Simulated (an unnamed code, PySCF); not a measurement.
dichlorodifluoromethane (CCl₂F₂), singlet, geometry from GFN2-xTB. Base run: CASSCF(4,4)/6-31G (PySCF).

The PySCF input:
```python
from pyscf import gto, scf, mcscf
import numpy

mol = gto.Mole()
mol.atom = '''
    F    -0.07603192   -1.19575970   -0.99440703
    C    -0.03141305   -0.33831087    0.02169554
    F    -0.13283572   -1.05369368    1.13866227
    Cl   -1.39634785    0.78739506   -0.08962670
    Cl    1.51801180    0.52289586    0.00559902
'''
mol.basis = '6-31g'
mol.verbose = 3
mol.build()

mf = scf.RHF(mol)
mf.kernel()
mc = mcscf.CASSCF(mf, 4, 4)
mc.fix_spin_(ss=0.0)
mc.kernel()
occ = numpy.linalg.eigvalsh(mc.fcisolver.make_rdm1(mc.ci, mc.ncas, mc.nelecas))[::-1]
ss = mc.fcisolver.spin_square(mc.ci, mc.ncas, mc.nelecas)[0]
print('natural occupations', occ.round(4), ' <S^2>', round(ss, 4))
```

Programs used: unnamed code, PySCF; a row that names a program was run with it.

Variants of this job, named by their change:

| change | ΔE vs base (kcal/mol) | natural occupations | <S^2> of the state | outcome |
|---|---|---|---|---|
| base | 0.000 | 1.97 1.96 0.04 0.03 | 0.00 | converged |
| correction = SC-NEVPT2 | -240.8 | 1.97 1.96 0.04 0.03 | 0.00 | converged |
| active space = 4 electrons, 6 orbitals | 8.50 | 1.99 1.96 0.04 0.01 0.00 0.00 | 0.00 | converged |
| active space = 8 electrons, 8 orbitals | -36.59 | 1.99 1.97 1.96 1.96 0.04 0.04 0.03 0.01 | 0.00 | converged |
| active space = 8 electrons, 9 orbitals | -40.43 | 1.99 1.97 1.96 1.96 0.04 0.04 0.03 0.01 0.00 | 0.00 | converged |
| orbitals = fixed (CASCI) | 28.20 | 2.00 2.00 0.00 0.00 | 0.00 | converged |
| state_average = 2 states | 17.52 | - | - | converged |
| solver = newton | - | - | - | not converged |
| fix_spin_ = off | 0.000 | 1.97 1.96 0.04 0.03 | 0.00 | converged |
| active space = 10 electrons, 9 orbitals | -38.05 | 2.00 1.99 1.97 1.96 1.96 0.04 0.04 0.03 0.01 | 0.00 | converged |
| code = unnamed; correction = SC-NEVPT2, all electrons | -240.8 | - | - | converged |

Active orbitals are taken around the Fermi level unless the row says otherwise; CASSCF can end in different local minima, and two programs can end on different orbitals. State-averaged rows give the lowest state.
